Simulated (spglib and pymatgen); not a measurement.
# Ag$_{2}$Cl$_{3}$ structure problem

```cif
data_Ag12Cl18
_chemical_formula_sum 'Ag12 Cl18'
_space_group_name_H-M_alt 'R-3c :H'
_space_group_IT_number 167
_space_group_name_Hall '-R 3 2"c'
_cell_length_a 6.61886
_cell_length_b 6.61886
_cell_length_c 18.14466
_cell_angle_alpha 90.000
_cell_angle_beta 90.000
_cell_angle_gamma 120.000
loop_
_atom_site_label
_atom_site_type_symbol
_atom_site_symmetry_multiplicity
_atom_site_Wyckoff_symbol
_atom_site_fract_x
_atom_site_fract_y
_atom_site_fract_z
_atom_site_occupancy
Ag1 Ag 12 c 0.00000 0.00000 0.15722 1
Cl1 Cl 18 e 0.31827 0.31827 0.75000 1
```

**Question.** Which lines does a powder of this crystal give with Ag Kα radiation (λ = 0.560885 Å)?

**Answer.** Simulated powder pattern, Ag Kα, λ = 0.560885 Å (kinematic, ideal powder, no thermal factors, no anomalous dispersion; the 30 strongest lines at most, above 1 %, up to 2θ = 30°):

```tsv
2θ (°)	I/Imax (%)	hkl
6.64	45	(0 1 -1 2)
9.04	53	(1 0 -1 4)
9.72	58	(1 1 -2 0)
10.64	5.5	(0006)
11.09	26	(1 1 -2 3)
11.78	7.5	(2 0 -2 2)
13.29	25	(0 2 -2 4)
14.43	100	(1 1 -2 6)
15.30	8.9	(1 2 -3 2)
16.49	25	(2 1 -3 4)
16.88	49	(3 0 -3 0)
18.66	15	(1 0 -1 10)
18.75	5.0	(1 1 -2 9)
19.52	9.5	(2 2 -4 0)
20.00	7.3	(3 0 -3 6)+(0 3 -3 6)
20.63	5.3	(3 1 -4 2)
21.08	8.8	(0 2 -2 10)
21.38	5.5	(0 0 0 12)
21.55	9.0	(1 3 -4 4)
22.28	27	(2 2 -4 6)
23.26	14	(2 1 -3 10)
23.53	5.0	(1 1 -2 12)
25.66	7.6	(3 2 -5 4)
25.91	7.9	(4 1 -5 0)
27.13	9.9	(1 3 -4 10)
27.36	15	(3 0 -3 12)+(0 3 -3 12)
28.08	25	(4 1 -5 6)+(1 4 -5 6)
28.88	4.4	(4 0 -4 10)
29.20	4.0	(1 0 -1 16)
29.45	8.2	(3 3 -6 0)
```

The structure is the DFT-relaxed one (GGA, GGA+U or r2SCAN) of Materials Project entry mp-864635. Analysis: spglib and pymatgen, 0.01 Å.
